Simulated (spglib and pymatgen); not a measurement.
## HfB₂O₅ in P2₁/c

Space group P2₁/c (No. 14); a = 4.3727 Å, b = 6.8892 Å, c = 8.9593 Å, α = γ = 90.00°, β = 90.62°

```
atom  site  symmetry       x       y       z
----  ----  --------  ------  ------  ------
Hf      4e         1  0.0008  0.6119  0.1705
B       4e         1  0.5360  0.4131  0.3332
B       4e         1  0.4731  0.2713  0.0762
O       4e         1  0.3290  0.1052  0.1508
O       4e         1  0.2306  0.4035  0.0317
O       4e         1  0.6966  0.3450  0.1914
O       4e         1  0.2123  0.4096  0.3201
O       4e         1  0.3464  0.7776  0.0553
```

Q: Expand the sites to the full conventional cell.

A: 32 atoms, in fractional coordinates:

```
atom       x       y       z
----  ------  ------  ------
Hf    0.0008  0.6119  0.1705
Hf    0.0008  0.8881  0.6705
Hf    0.9992  0.1119  0.3295
Hf    0.9992  0.3881  0.8295
B     0.4640  0.5869  0.6668
B     0.4640  0.9131  0.1668
B     0.5360  0.0869  0.8332
B     0.5360  0.4131  0.3332
B     0.4731  0.2287  0.5762
B     0.4731  0.2713  0.0762
B     0.5269  0.7287  0.9238
B     0.5269  0.7713  0.4238
O     0.3290  0.1052  0.1508
O     0.3290  0.3948  0.6508
O     0.6710  0.6052  0.3492
O     0.6710  0.8948  0.8492
O     0.2306  0.0965  0.5317
O     0.2306  0.4035  0.0317
O     0.7694  0.5965  0.9683
O     0.7694  0.9035  0.4683
O     0.3034  0.6550  0.8086
O     0.3034  0.8450  0.3086
O     0.6966  0.1550  0.6914
O     0.6966  0.3450  0.1914
O     0.2123  0.0904  0.8201
O     0.2123  0.4096  0.3201
O     0.7877  0.5904  0.6799
O     0.7877  0.9096  0.1799
O     0.3464  0.7224  0.5553
O     0.3464  0.7776  0.0553
O     0.6536  0.2224  0.9447
O     0.6536  0.2776  0.4447
```

The structure is the DFT-relaxed one (GGA, GGA+U or r2SCAN) of Materials Project entry mp-559617. Worked out with spglib and pymatgen to 0.01 Å.
